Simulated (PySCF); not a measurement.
Gas-phase reaction: 2 InCl + CCl4 ⇌ 2 InCl3 + C

Computed with PySCF (xtb for GFN2) and rigid-rotor harmonic-oscillator thermochemistry at 1 bar. † marks an energy on the PBE0/def2-TZVP geometry and frequencies; other levels use their own. MP2 and CCSD(T) freeze the core. Open shells (unrestricted): C (multiplicity 3, electronic degeneracy 9); the rest are closed-shell singlets. GFN2 has no spin-polarisation term. Spin-orbit splitting is ignored; it lowers the true energy and changes the entropy of C. B3LYP is the form with VWN-RPA correlation. In: scalar-relativistic def2 core potential, no spin-orbit coupling. MP2 isn't extrapolated to the basis-set limit; its ΔH°(298 K) is 152.2 kJ in def2-SVP and 232.3 kJ in def2-TZVPP. CCSD(T) isn't extrapolated to the basis-set limit; its ΔH°(298 K) is 155.0 kJ in def2-SVP and 186.7 kJ in def2-TZVPP. The harmonic model lacks anharmonicity and excited electronic states, which grow with temperature; levels with a mode under 35 cm⁻¹ are left out. Soft modes under 120 cm⁻¹ make the harmonic entropy rough for InCl3.

| level | ΔE electronic, kJ | ΔH°(298 K), kJ | ΔS°(298 K), J/K | ΔG°(1200 K), kJ |
|---|---|---|---|---|
| B3LYP/def2-TZVP† | 257 | 252 | 34 | 201 |
| BLYP/def2-TZVP† | 300 | 294 | 34 | 244 |
| CCSD(T)/def2-SVP† | 161 | 155 | 34 | 105 |
| GFN2-xTB | 582 | 578 | 42 | 518 |
| HF/def2-TZVP† | -59 | -65 | 34 | -115 |
| MP2/def2-SVP† | 158 | 152 | 34 | 102 |
| MP2/def2-TZVPP† | 238 | 232 | 34 | 182 |
| PBE/def2-TZVP† | 322 | 316 | 34 | 266 |
| PBE0/def2-QZVP† | 252 | 246 | 34 | 196 |
| ωB97X-V/def2-TZVP† | 204 | 198 | 34 | 148 |
ΔH° is lowest at HF/def2-TZVP† and highest at GFN2-xTB. No reference value is set beside these.
